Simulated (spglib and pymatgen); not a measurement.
```
VS2
1.0
    1.63427     0.94355     6.14134
   -1.63427     0.94355     6.14134
    0.00000    -1.88710     6.14134
V S
1 2
Direct
  0.00000   0.00000   0.00000
  0.74391   0.74391   0.74391
  0.25609   0.25609   0.25609
```

### Question
Compute the reciprocal basis b1, b2, b3 (a_i·b_j = 2π δ_ij).

### Answer
rows in 1/Å:
```
 1.9223   1.1098   0.3410
-1.9223   1.1098   0.3410
 0.0000  -2.2197   0.3410
```

Zone volume 4.366 Å⁻³.

### Question
How many irreducible k-points remain of a Γ-centred 12×12×12 mesh, with time reversal?

### Answer
189 of 1728.

The structure is the DFT-relaxed one (GGA, GGA+U or r2SCAN) of Materials Project entry mp-1013526. Worked out with spglib and pymatgen to 0.01 Å.
